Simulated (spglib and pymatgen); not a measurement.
Space group Pnma (No. 62); a = 5.314 Å, b = 7.351 Å, c = 5.145 Å, α = 90.00°, β = 90.00°, γ = 90.00°

```tsv
atom	site	symmetry	x	y	z
Ho	4c	.m.	0.0554	0.2500	0.9867
Al	4b	-1	0.0000	0.0000	0.5000
O	8d	1	0.2051	0.5462	0.2045
O	4c	.m.	0.4764	0.2500	0.0878
```

Q: Describe the stacking of atomic layers parallel to (011) and the surface mesh of an ideal cut.

A: Surface mesh 5.314 Å × 8.973 Å, angle 90.0°, area 47.68 Å². The stacking repeats (up to a lateral shift) every 4.215 Å. Layers (atoms within 0.1 Å grouped), per mesh:

```json
[
 {"layer": "1", "height (Å)": "0.00", "atoms": "O2", "formal charge": "-4", "gap to next (Å)": "0.40"},
 {"layer": "2", "height (Å)": "0.40", "atoms": "O2 Ho2", "formal charge": "+2", "gap to next (Å)": "0.36"},
 {"layer": "3", "height (Å)": "0.76", "atoms": "O2", "formal charge": "-4", "gap to next (Å)": "0.67"},
 {"layer": "4", "height (Å)": "1.42", "atoms": "Al2", "formal charge": "+6", "gap to next (Å)": "0.67"},
 {"layer": "5", "height (Å)": "2.09", "atoms": "O2", "formal charge": "-4", "gap to next (Å)": "0.36"},
 {"layer": "6", "height (Å)": "2.45", "atoms": "Ho2 O2", "formal charge": "+2", "gap to next (Å)": "0.40"},
 {"layer": "7", "height (Å)": "2.85", "atoms": "O2", "formal charge": "-4", "gap to next (Å)": "0.68"},
 {"layer": "8", "height (Å)": "3.53", "atoms": "Al2", "formal charge": "+6", "gap to next (Å)": "0.68"}
]
```

With formal charges Ho +3, Al +3, O -2: every repeat unit of whole layers carries a dipole, Tasker type III (polar); the ideal cut needs charge compensation.

Structure: Materials Project mp-4891, relaxed with DFT. (spglib and pymatgen; tolerance 0.01 Å.)
